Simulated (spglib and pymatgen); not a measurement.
Space group R32, hexagonal axes (No. 155); a = b = 5.007 Å, c = 8.581 Å, α = β = 90.00°, γ = 120.00°

```csv
atom,site,symmetry,x,y,z
Na,3a,32,0.0000,0.0000,0.0000
N,3b,32,0.0000,0.0000,0.5000
O,9e,.2,0.7486,0.7486,0.5000
```

**Question.** List all atoms of the conventional cell.

**Answer.** 15 atoms, in fractional coordinates:

```json
[
 {"atom": "Na", "x": "0.0000", "y": "0.0000", "z": "0.0000"},
 {"atom": "Na", "x": "0.3333", "y": "0.6667", "z": "0.6667"},
 {"atom": "Na", "x": "0.6667", "y": "0.3333", "z": "0.3333"},
 {"atom": "N", "x": "0.0000", "y": "0.0000", "z": "0.5000"},
 {"atom": "N", "x": "0.3333", "y": "0.6667", "z": "0.1667"},
 {"atom": "N", "x": "0.6667", "y": "0.3333", "z": "0.8333"},
 {"atom": "O", "x": "0.0000", "y": "0.2514", "z": "0.5000"},
 {"atom": "O", "x": "0.0819", "y": "0.4153", "z": "0.1667"},
 {"atom": "O", "x": "0.2514", "y": "0.0000", "z": "0.5000"},
 {"atom": "O", "x": "0.3333", "y": "0.9181", "z": "0.1667"},
 {"atom": "O", "x": "0.4153", "y": "0.0819", "z": "0.8333"},
 {"atom": "O", "x": "0.5847", "y": "0.6667", "z": "0.1667"},
 {"atom": "O", "x": "0.6667", "y": "0.5847", "z": "0.8333"},
 {"atom": "O", "x": "0.7486", "y": "0.7486", "z": "0.5000"},
 {"atom": "O", "x": "0.9181", "y": "0.3333", "z": "0.8333"}
]
```

The structure is the DFT-relaxed one (GGA, GGA+U or r2SCAN) of Materials Project entry mp-1220986. (spglib and pymatgen; tolerance 0.01 Å.)
